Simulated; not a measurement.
## (InAs)1(ZnTe)2 [001] superlattice, started as zinc blende: phonons and vibrational spectra

Aim: the phonons of (InAs)1(ZnTe)2 [001] superlattice, started as zinc blende at a cell relaxed beforehand at this level.

Program: an electronic-structure code. Level of theory: DFT LDA, scalar-relativistic, plane waves, PAW. Results are calculated unless marked as measured.

The structure was built from a prototype and need not be the compound's stable phase.

### Step 1. Set-up

It takes space group Imm2 (No. 44, orthorhombic). The conventional cell has a = 4.236 Å, b = 4.256 Å, c = 18.050 Å, α = 90.00°, β = 90.00°, γ = 90.00°. Nearest to As lie 2 Zn at 2.42 Å and 2 In at 2.57 Å. Nearest to In lie 2 As at 2.57 Å and 2 Te at 2.82 Å. Nearest to Te lie 4 Zn at 2.57 to 2.63 Å. Nearest to Te lie 2 Zn at 2.61 Å and 2 In at 2.82 Å. Nearest to Zn lie 2 As at 2.42 Å and 2 Te at 2.63 Å. Nearest to Zn lie 4 Te at 2.57 to 2.61 Å. Farther neighbours and most contacts between anions are not listed.

### Step 2. Modes at Γ

The cell comes from relaxations at this level that are not shown. The zone centre is the only wavevector solved here; it holds the modes that light can see, as far as symmetry allows. No field response is asked.

Contents of input.yaml:

```yaml
crystal:
  lattice:
    - [3.0092003267, 3.0092003267, 0.0]
    - [-2.9953891835, 2.9953891835, 0.0]
    - [3.0022947551, 0.0069055716, 9.0250487555]
  atoms:
    - { symbol: As, position: [0.4057862287, 0.0942137713, 0.1884275427] }
    - { symbol: In, position: [-0.0139013521, 0.0139013521, 0.0278027042] }
    - { symbol: Te, position: [0.7546327511, 0.7453672489, 0.4907344977] }
    - { symbol: Te, position: [0.0893268562, 0.4106731438, 0.8213462876] }
    - { symbol: Zn, position: [0.3406446377, 0.6593553623, 0.3187107247] }
    - { symbol: Zn, position: [0.6735108785, 0.3264891215, 0.6529782431] }
kpoints:
  mp_grid: { grid: [8, 8, 8] }
hamiltonian:
  xc: lda
scf:
  occupations: { method: fixed }
output:
  eigenvalues: true
phonons:
  method: dfpt
```

The run is started by

```console
$ dft run input.yaml --threads 8 --pin off --max-ram 14336MiB --backend cpu --events-out ev --progress --plain --runs-dir out
```

Numbers of over 12 decimals in the logs are rounded to 6 here.

The log of the run:

```text
Warning: crystal.symmetry: narrowed to the stabiliser of the run's FFT grids — unitary ops 4 → 1. A phonons.method: dfpt run fills in the rows of the dynamical matrix that it does not solve by its symmetry operations, which is exact only for operations that map its FFT grids onto themselves: filled in by any other, the frequencies could depend on the order in which like atoms are typed, or, by more than the grids' own error, on where the crystal sits among the grids' points. Excluded: 3 operations. The run can therefore solve more perturbations, solve them on more k-points, or both, and cost more. [rest of the remark cut]
Engine: dft, aarch64-unknown-linux-gnu
Pseudopotentials: kind: paw
Pseudopotential: As, paw, valence charge 15, recommended cutoff 420 eV (normal), As.paw
Pseudopotential: In, paw, valence charge 13, recommended cutoff 420 eV (normal), In.paw
Pseudopotential: Te, paw, valence charge 16, recommended cutoff 420 eV (normal), Te.paw
Pseudopotential: Zn, paw, valence charge 12, recommended cutoff 420 eV (normal), Zn.paw
Functional definition: SPW92
  exchange = slater_x
  correlation = pw_c
Crystal: 6 atoms, lattice volume = 162.699 Å³
Basis set: ecut = 420 eV, 3163 PW (Γ), exchange–correlation on 60×60×128 points (8 copies of the dense FFT grid, shifted against one another)
Bands: 51, of which v1, the nominal top of the filled ones, is band 42 counted from 1 (41 counted from 0)
Symmetry: 4 space group operations
k-points: 260 of 512 (irreducible under 1 space group operation, time reversal used)
Non-local potential: As, projectors of the file, l = 0: 2, l = 1: 2, l = 2: 3, l = 3: 1
Non-local potential: In, projectors of the file, l = 0: 2, l = 1: 2, l = 2: 2, l = 3: 2
Non-local potential: Te, projectors of the file, l = 0: 2, l = 1: 2, l = 2: 2, l = 3: 2
Non-local potential: Zn, projectors of the file, l = 0: 2, l = 1: 2, l = 2: 3, l = 3: 1
PAW form: soft (Blöchl's): semilocal exchange-correlation on the pseudo side does not see the compensation charge
PAW frozen core: As, regenerated for the run's functional, and the local potential with it (the file was generated under x = pbe(κ = 0.804, μ = 0.219515), c = pbe(β = 0.066725))
PAW frozen core: In, regenerated for the run's functional, and the local potential with it (the file was generated under x = pbe(κ = 0.804, μ = 0.219515), c = pbe(β = 0.066725))
PAW frozen core: Te, regenerated for the run's functional, and the local potential with it (the file was generated under x = pbe(κ = 0.804, μ = 0.219515), c = pbe(β = 0.066725))
PAW frozen core: Zn, regenerated for the run's functional, and the local potential with it (the file was generated under x = pbe(κ = 0.804, μ = 0.219515), c = pbe(β = 0.066725))
PAW one-centre angular grid: As, 590 points (default); XC on 64 Gauss nodes
PAW one-centre angular grid: In, 590 points (default); XC on 64 Gauss nodes
PAW one-centre angular grid: Te, 590 points (default); XC on 64 Gauss nodes
PAW one-centre angular grid: Zn, 590 points (default); XC on 64 Gauss nodes
Initial density: superposition of atomic densities (neutral atoms: chi_scale 0, normalization atom), corrected by the library's trained network
Initial wavefunctions: pseudopotential atomic-orbital guess
Functional: x = slater, c = lda
SCF iter   1: F=—  HF=-30379.568051 eV  |F-HF|=—  |Δ(HF+E_count)|=         —  Δρ=5.58e-3  dr2=3.28e-2  ethr=1.77e-3  ⟨swp⟩=5.2  Hψ=46675  notcnv=0  defer=1782
preconditioner: auto → Resta (q_TF=auto, 2.444 Å⁻¹)  ε∞=4.4  [insulator: Δε(μ)=0.586 eV  Ē_g=11.534 eV  n_scr=42 (ndim 8)  ℏωp=21.4 eV  f_vac=0.088  ε∞_Penn≈4.4]
SCF iter   2: F=—  HF=-30379.557403 eV  |F-HF|=—  |Δ(HF+E_count)|=   1.06e-2  Δρ=2.51e-3  dr2=7.05e-3  ethr=3.90e-5  ⟨swp⟩=2.0  Hψ=22889  notcnv=0  defer=1820
SCF iter   3: F=—  HF=-30379.556366 eV  |F-HF|=—  |Δ(HF+E_count)|=   1.04e-3  Δρ=1.32e-3  dr2=1.48e-3  ethr=8.39e-6  ⟨swp⟩=2.6  Hψ=20269  notcnv=0  defer=1820
SCF iter   4: F=—  HF=-30379.555811 eV  |F-HF|=—  |Δ(HF+E_count)|=   5.55e-4  Δρ=3.45e-4  dr2=1.67e-4  ethr=1.76e-6  ⟨swp⟩=2.0  Hψ=17920  notcnv=0  defer=1820
SCF iter   5: F=—  HF=-30379.555800 eV  |F-HF|=—  |Δ(HF+E_count)|=   1.09e-5  Δρ=1.16e-4  dr2=2.52e-5  ethr=1.99e-7  ⟨swp⟩=2.1  Hψ=22853  notcnv=0  defer=1070
SCF iter   6: F=—  HF=-30379.555804 eV  |F-HF|=—  |Δ(HF+E_count)|=   4.30e-6  Δρ=3.83e-5  dr2=4.01e-6  ethr=3.00e-8  ⟨swp⟩=2.0  Hψ=20355  notcnv=0  defer=851
SCF iter   7: F=—  HF=-30379.555804 eV  |F-HF|=—  |Δ(HF+E_count)|=   7.80e-8  Δρ=2.48e-5  dr2=7.69e-7  ethr=4.78e-9  ⟨swp⟩=2.0  Hψ=20780  notcnv=0  defer=826
SCF iter   8: F=—  HF=-30379.555804 eV  |F-HF|=—  |Δ(HF+E_count)|=   3.14e-7  Δρ=1.02e-5  dr2=1.60e-7  ethr=9.16e-10  ⟨swp⟩=2.0  Hψ=20780  notcnv=0  defer=826
SCF iter   9: F=—  HF=-30379.555804 eV  |F-HF|=—  |Δ(HF+E_count)|=   2.14e-8  Δρ=4.02e-6  dr2=2.72e-8  ethr=1.90e-10  ⟨swp⟩=2.0  Hψ=23374  notcnv=0  defer=826
SCF iter  10: F=—  HF=-30379.555804 eV  |F-HF|=—  |Δ(HF+E_count)|=   3.93e-9  Δρ=1.19e-6  dr2=2.68e-9  ethr=3.23e-11  ⟨swp⟩=2.0  Hψ=20780  notcnv=0  defer=826
SCF iter  11: F=—  HF=-30379.555804 eV  |F-HF|=—  |Δ(HF+E_count)|=   1.15e-9  Δρ=3.57e-7  dr2=2.62e-10  ethr=3.20e-12  ⟨swp⟩=2.0  Hψ=18997  notcnv=0  defer=826
SCF iter  12: F=-30379.555804 eV  HF=-30379.555804 eV  |F-HF|=3.64e-12  |Δ(HF+E_count)|=  8.00e-11  Δρ=8.77e-8  dr2=2.37e-11  ethr=1.00e-12  ⟨swp⟩=15.2  Hψ=86685  notcnv=0
SCF 1 converged in 12 iterations: F = -30379.555804 eV  dr2 = 2.37e-11
  greatest PAW one-centre occupation: 0.999 electrons in one spin orbital (limit 2), on the As atom at site 0 (counted from 0), in its partial waves of l = 2
DFPT response loops at Γ: preconditioner auto → Resta (q_TF=auto, 2.444 Å⁻¹)  ε∞=10.0 (no band partly filled); β = 1.00, the filter's whole step (`scf.mixing.beta` (0.50) is not read by the response loops at its default; to damp them type it under 1.00, their step now; it binds the ground state too); Broyden in place of MSR1
SCF converged after 12 iterations
Free energy (F): -30379.555804 eV
Harris-Foulkes:  -30379.555804 eV  (|F-HF|=3.64e-12)
Internal energy: -30379.555804 eV  (E = F + TS)
E sigma→0 (E₀):  -30379.555804 eV
Fermi energy:    7.536915 eV
--- Per-component energies (eV) ---
  E_band       = -847.714495
  E_kinetic    = 976.749506
  E_local      = -9868.243765  (includes V_loc(G=0)·N_el)
  E_nonlocal   = 327.453219
  E_hartree    = 4925.764084
  E_xc         = -812.276651
  E_vxc        = -498.797377  (∫ρ·V_xc dr)
  E_paw        = -18300.975002  (= ΣΔE_a)
  E_vpaw       = -1636.403021  (= ΣTr[D̂ρ^β])
  E_aug_tail   = -0.001081  (compensation charges beyond the density's cutoff)
  E_ewald      = -7634.857485
  E_core_change = 6.831372  (= ΣΔE_core)
  E_smearing   = -0.000000  (= −TS)
  E_closure    = 0.000000  (closes the sum)
  Σ components = -30379.555804   (vs F -30379.555804, Δ=0.00e0)
--- Band table (eV; the first three rows and the last of 260) ---
  k-point 0: bands = [... 38 lower, 5.7116, 7.3973, 7.4909, 7.5369, 8.1398, 9.5075, 9.5759, 10.1934, ... 5 higher]
  k-point 1: bands = [... 38 lower, 5.8355, 7.0488, 7.4228, 7.4696, 8.4720, 9.4324, 9.7103, 10.0689, ... 5 higher]
  k-point 2: bands = [... 38 lower, 6.0710, 6.4871, 7.2393, 7.2889, 8.9419, 9.4132, 9.8695, 9.9514, ... 5 higher]
  k-point 259: bands = [... 38 lower, 4.6579, 4.8729, 5.3771, 5.3834, 9.1972, 9.2306, 10.5803, 10.6522, ... 5 higher]
--- Phonons (Γ-DFPT): 18 representative perturbations + reference, on 260 of 512 k-points (Σ response iterations 70) ---
  ASR residual: 3.275e-4 → 0.000e0 eV/Å²; symmetrization residual: 1.988e-5 eV/Å²
  The last average, over the group as it would stand without the narrowing to the FFT grids, took up to 8.040e-5 eV/Å² of the zone centre's force constants
  ASR residual per site (eV/Å²): 1.58e-4 8.03e-5 3.28e-4 1.63e-4 9.60e-5 1.71e-4
  Γ frequencies (cm⁻¹): 0.00 0.00 0.00 45.17 48.17 55.00 57.39 114.41 130.70 145.39 168.05 175.45 186.39 188.13 196.89 212.64 234.42 243.31
  non-analytic LO–TO correction: not included (Born effective charges unavailable; polar crystals: no LO–TO splitting at Γ)
```

Wall time 8.4 min (8 threads of Arm Neoverse V2, shared host); peak memory 6.8 GiB.

The column dr2 measures how far the density is from self-consistency, as an energy; F and HF (Harris–Foulkes) agree once it is small.

This step gave:

```yaml
gap_on_the_k_mesh: 0.6029 eV
volume_per_atom: 27.12 Å³
sum_rule_residual_before_enforcement: 3.28e-4 eV/Å²
point_group: mm2
highest_optical_mode_at_the_zone_centre_no_lo_to_term: 243.3 cm⁻¹
lowest_optical_zone_centre_mode: 45.17 cm⁻¹
```

Without the LO-TO term. Patterns of degenerate modes are one choice out of their space. The modes at Γ (shares of kinetic energy by element, %):

| mode | frequency (cm⁻¹) | symmetry | As % | In % | Te % | Zn % |
| --- | --- | --- | --- | --- | --- | --- |
| 1 | 0.0 | acoustic | 13 | 20 | 44 | 23 |
| 2 | 0.0 | acoustic | 13 | 20 | 44 | 23 |
| 3 | 0.0 | acoustic | 13 | 20 | 44 | 23 |
| 4 | 45.2 | B2 | 9 | 17 | 41 | 32 |
| 5 | 48.2 | B1 | 1 | 32 | 47 | 20 |
| 6 | 55.0 | B1 | 34 | 3 | 15 | 49 |
| 7 | 57.4 | B2 | 12 | 28 | 36 | 24 |
| 8 | 114.4 | A1 | 4 | 26 | 61 | 9 |
| 9 | 130.7 | A1 | 21 | 5 | 40 | 34 |
| 10 | 145.4 | B1 | 0 | 45 | 55 | 0 |
| 11 | 168.1 | B2 | 0 | 0 | 40 | 60 |
| 12 | 175.4 | B2 | 0 | 0 | 39 | 61 |
| 13 | 186.4 | A1 | 1 | 22 | 27 | 50 |
| 14 | 188.1 | A1 | 3 | 3 | 26 | 68 |
| 15 | 196.9 | B1 | 0 | 0 | 39 | 61 |
| 16 | 212.6 | A1 | 58 | 24 | 2 | 17 |
| 17 | 234.4 | B2 | 65 | 34 | 0 | 0 |
| 18 | 243.3 | B1 | 52 | 0 | 0 | 48 |

Displacements in mode 4 (45.2 cm⁻¹), the largest set to 1:
```
As1 -0.54 -0.54  0.00
In2 -0.60 -0.60  0.00
Te3 -0.28 -0.28  0.00
Te4  0.83  0.83  0.00
Zn5 -0.40 -0.40  0.00
Zn6  1.00  1.00  0.00
```

Displacements in mode 5 (48.2 cm⁻¹), the largest set to 1:
```
As1 -0.21  0.21  0.00
In2  1.00 -1.00  0.00
Te3 -0.87  0.87  0.00
Te4  0.75 -0.75  0.00
Zn5 -0.29  0.29  0.00
Zn6 -0.99  0.99  0.00
```

Before it was imposed, the acoustic sum rule was missed by 3.3e-4 eV/Å². Small misses are needed for a sound result but don't prove that mesh and cutoff are converged. The lowest optical mode is real, 45.2 cm⁻¹.

### Step 3. Isotope substitution, element In, natural mass 114.818 amu

An isotope changes the mass and not the force constants, so no new electronic calculation is needed; the shifts show which modes move this element.

The same force constants with the mass of In changed from 114.818 to 112.904 u (phonopy, no LO-TO term). Both lists are sorted by frequency; levels can cross, so a row need not hold one and the same mode. Modes under 3 cm⁻¹ are left out. Isotope shifts, by row:

| q | rank | natural mass (cm⁻¹) | changed mass (cm⁻¹) |
| --- | --- | --- | --- |
| 0 0 0 | 4 | 45.17 | 45.24 |
| 0 0 0 | 5 | 48.17 | 48.3 |
| 0 0 0 | 6 | 55 | 55.01 |
| 0 0 0 | 7 | 57.39 | 57.53 |
| 0 0 0 | 8 | 114.4 | 114.7 |
| 0 0 0 | 9 | 130.7 | 130.8 |
| 0 0 0 | 10 | 145.4 | 145.9 |
| 0 0 0 | 11 | 168.1 | 168.1 |
| 0 0 0 | 12 | 175.4 | 175.4 |
| 0 0 0 | 13 | 186.4 | 186.7 |
| 0 0 0 | 14 | 188.1 | 188.2 |
| 0 0 0 | 15 | 196.9 | 196.9 |
| 0 0 0 | 16 | 212.6 | 213.1 |
| 0 0 0 | 17 | 234.4 | 235.1 |
| 0 0 0 | 18 | 243.3 | 243.3 |

A mode of this element alone would shift by +0.84 %. The highest zone-centre frequency without the field goes from 243.3 to 243.3 cm⁻¹ (+0.0 %). The product of the frequency ratios over all optical modes at Γ is 1.021; the product rule, (m/m′)^(3k/2) (M′/M)^(3/2) with k = 1 such atoms and M the mass of the cell, gives 1.020.

### Step 4. Another isotope, element Te, natural mass 127.6 amu

The same for Te, from 127.60 to 129.91 u.

The same force constants with the mass of Te changed from 127.600 to 129.906 u (phonopy, no LO-TO term). Both lists are sorted by frequency; levels can cross, so a row need not hold one and the same mode. Modes under 3 cm⁻¹ are left out. Isotope shifts, by row:

| q | rank | natural mass (cm⁻¹) | changed mass (cm⁻¹) |
| --- | --- | --- | --- |
| 0 0 0 | 4 | 45.17 | 45.01 |
| 0 0 0 | 5 | 48.17 | 47.97 |
| 0 0 0 | 6 | 55 | 54.92 |
| 0 0 0 | 7 | 57.39 | 57.21 |
| 0 0 0 | 8 | 114.4 | 113.8 |
| 0 0 0 | 9 | 130.7 | 130.2 |
| 0 0 0 | 10 | 145.4 | 144.7 |
| 0 0 0 | 11 | 168.1 | 167.4 |
| 0 0 0 | 12 | 175.4 | 174.8 |
| 0 0 0 | 13 | 186.4 | 185.9 |
| 0 0 0 | 14 | 188.1 | 187.7 |
| 0 0 0 | 15 | 196.9 | 196.2 |
| 0 0 0 | 16 | 212.6 | 212.6 |
| 0 0 0 | 17 | 234.4 | 234.4 |
| 0 0 0 | 18 | 243.3 | 243.3 |

A mode of this element alone would shift by -0.89 %. The highest zone-centre frequency without the field goes from 243.3 to 243.3 cm⁻¹ (+0.0 %). The product of the frequency ratios over all optical modes at Γ is 0.959; the product rule, (m/m′)^(3k/2) (M′/M)^(3/2) with k = 2 such atoms and M the mass of the cell, gives 0.959.

### Step 5. Isotope substitution, element Zn, natural mass 65.38 amu

The same for Zn, from 65.38 to 67.92 u.

The same force constants with the mass of Zn changed from 65.380 to 67.925 u (phonopy, no LO-TO term). Both lists are sorted by frequency; levels can cross, so a row need not hold one and the same mode. Modes under 3 cm⁻¹ are left out. Isotope shifts, by row:

| q | rank | natural mass (cm⁻¹) | changed mass (cm⁻¹) |
| --- | --- | --- | --- |
| 0 0 0 | 4 | 45.17 | 44.89 |
| 0 0 0 | 5 | 48.17 | 47.99 |
| 0 0 0 | 6 | 55 | 54.48 |
| 0 0 0 | 7 | 57.39 | 57.13 |
| 0 0 0 | 8 | 114.4 | 114.2 |
| 0 0 0 | 9 | 130.7 | 129.8 |
| 0 0 0 | 10 | 145.4 | 145.4 |
| 0 0 0 | 11 | 168.1 | 166.2 |
| 0 0 0 | 12 | 175.4 | 173.4 |
| 0 0 0 | 13 | 186.4 | 184.6 |
| 0 0 0 | 14 | 188.1 | 185.8 |
| 0 0 0 | 15 | 196.9 | 194.6 |
| 0 0 0 | 16 | 212.6 | 212 |
| 0 0 0 | 17 | 234.4 | 234.4 |
| 0 0 0 | 18 | 243.3 | 241.1 |

A mode of this element alone would shift by -1.89 %. The highest zone-centre frequency without the field goes from 243.3 to 241.1 cm⁻¹ (-0.9 %). The product of the frequency ratios over all optical modes at Γ is 0.904; the product rule, (m/m′)^(3k/2) (M′/M)^(3/2) with k = 2 such atoms and M the mass of the cell, gives 0.904.

### Step 6. Outcome

```
space group (within 0.01 Å)                             : Imm2
volume per atom                                         : 27.1 Å³
gap on the k-mesh                                       : 0.603 eV
highest optical mode at the zone centre (no LO-TO term) : 243 cm⁻¹
lowest optical zone-centre mode                         : 45.2 cm⁻¹
imaginary modes at Γ (the only wavevector solved)       : none
```

**Reading.** The structure is stable against zone-centre distortions, since no mode there is imaginary; other wavevectors were not solved, so zone-boundary instabilities are untested. Without the field, the optical modes at Γ span 45 to 243 cm⁻¹. No dispersion was computed. Spin-orbit coupling is left out, which can matter for the heavy elements here. The starting cell was built on a prototype and not taken from a measurement, so the phase need not exist. These are harmonic frequencies at zero temperature: anharmonic shifts, linewidths and thermal expansion are left out.

[Logs are printed without paths, hosts, clocks, repeated set-up lines and the standing remarks that a program may print on its own settings, such as how far it seeks lower states.]

[Hosts, paths, dates, database ids (printed as entryN), source tags and the programs' standing remarks are cut or masked in the printed files.]
